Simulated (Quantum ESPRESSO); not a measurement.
Field gradients of LiBr from the PAW reconstruction of the field gradient on a scalar-relativistic PBE ground state (a modified build of Quantum ESPRESSO, JTH datasets). The input of pw.x:

```
&CONTROL
  calculation = 'scf'
  prefix = 'x'
  pseudo_dir = './pseudo'
  outdir = './out'
  tprnfor = .true.
/
&SYSTEM
  ibrav = 0
  nat = 4
  ntyp = 2
  ecutwfc = 40
  ecutrho = 160
  occupations = 'fixed'
  nbnd = 14
/
&ELECTRONS
  conv_thr = 1e-11
/
ATOMIC_SPECIES
Li 6.940 Li.GGA_PBE-JTH.UPF
Br 79.904 Br.GGA_PBE-JTH.UPF
CELL_PARAMETERS angstrom
    4.160569529134     0.000000000000     0.000000000000
   -2.080284764567     3.603158906442     0.000000000000
    0.000000000000     0.000000000000     6.626357100000
ATOMIC_POSITIONS crystal
Li     0.666667000000     0.333333000000     0.878369702700
Li     0.333333666667     0.666666333333     0.378369702700
Br     0.666667000000     0.333333000000     0.496630297300
Br     0.333333666667     0.666666333333     0.996630297300
K_POINTS automatic
6 6 4 0 0 0
```
The cell was made here from a computed Materials Project entry: strained by -1 % along the unique axis and by +0.5 % across it, atoms relaxed (PBE without dispersion, pw.x of Quantum ESPRESSO, symmetry kept). The parent is LiBr in P6₃mc; whether this form has been observed was not checked. Stability against distortions was not tested.

Vzz is the sum of three terms, each taken along its main axis: the smooth valence density, the ions (nucleus and frozen core) with the augmentation charges of all other spheres, and the all-electron minus smooth density in the atom's own sphere. The split hangs on the datasets.  Cores are frozen. Against all-electron runs on small test molecules, this scheme's |Vzz| missed by −5 % on Br.

```
site             smooth valence density  ions and other spheres  own sphere  Vzz (a.u.)
---------------  ----------------------  ----------------------  ----------  ----------
Br (atoms 3, 4)                  -0.003                   0.003  (withheld)  (withheld)
```

**Question.** Complete the blanks.

**Answer.** 
- Br (atoms 3, 4), own sphere: -0.041
- Br (atoms 3, 4), Vzz (a.u.): -0.042
